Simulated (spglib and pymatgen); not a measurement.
The cell below is in an arbitrary setting: basis, origin, orientation and order of atoms are not standard.

```xyz
34
Lattice="-3.7122 3.7628 6.2031 -10.5068 4.4029 1.7487 -2.5439 -7.2007 2.8456" Properties=species:S:1:pos:R:3 pbc="T T T"
Ba    -6.6086    -3.5940     4.5582
Ba   -11.8620    -1.3926     5.4326
Ba   -13.7181     0.4889     8.5342
Ba    -5.3367     0.0063     3.1355
Ba    -8.4647    -1.7126     7.6598
Ba   -10.5901     2.2078     4.0098
Ba    -7.1928     1.8877     6.2370
Ba   -12.4462     4.0892     7.1114
Cu   -10.4555     1.1883     7.3856
Cu    -3.3460    -2.8946     3.4097
Cu    -3.9301     2.5872     5.0885
Cu    -2.0740     0.7057     1.9869
Cu    -8.5994    -0.6931     4.2840
Cu    -7.3274     2.9072     2.8612
O     -7.6713    -1.6338     2.7332
O     -8.1555     3.7465     4.2449
O     -3.9819    -4.6948     4.1211
O     -4.4976     0.9810     5.7232
O    -11.0229    -0.4179     8.0203
O     -9.0261     3.0672     1.7476
O     -5.6288     2.7472     3.9749
O     -9.5274     0.2476     5.8348
O     -6.4994     2.0679     1.4776
O     -2.7100    -1.0944     2.6983
O     -3.5896     0.8485     0.9933
O    -11.0652     4.9659     4.7292
O     -5.9066    -3.0073     7.2993
O     -4.1740    -2.0553     4.7934
O    -10.1150    -0.5503     3.2904
O     -7.0838    -0.8359     5.2776
O     -9.8880     2.7945     6.7509
O     -2.5179    -3.7339     2.0260
Yb    -9.1835     4.7886     5.9628
Yb    -5.2021    -1.0132     6.5112
```

**Question.** What is the symmetry of this crystal? Give space group, standard cell and sites.

**Answer.** Cubic, point group m-3m, Pearson symbol cP34; the primitive cell holds 34 atoms. Sites, in one of the equivalent choices of origin:

Space group Pm-3n (No. 223); a = b = c = 8.150 Å, α = β = γ = 90.00°

```json
[
 {"atom": "Ba", "site": "8e", "symmetry": ".32", "x": "0.2500", "y": "0.2500", "z": "0.2500"},
 {"atom": "Yb", "site": "2a", "symmetry": "m-3.", "x": "0.0000", "y": "0.0000", "z": "0.0000"},
 {"atom": "Cu", "site": "6b", "symmetry": "mmm..", "x": "0.0000", "y": "0.0000", "z": "0.5000"},
 {"atom": "O", "site": "6c", "symmetry": "-4m.2", "x": "0.0000", "y": "0.5000", "z": "0.2500"},
 {"atom": "O", "site": "12f", "symmetry": "mm2..", "x": "0.0000", "y": "0.0000", "z": "0.2769"}
]
```

The structure is the DFT-relaxed one (GGA, GGA+U or r2SCAN) of Materials Project entry mp-653337. By spglib and pymatgen, symprec 0.01 Å.
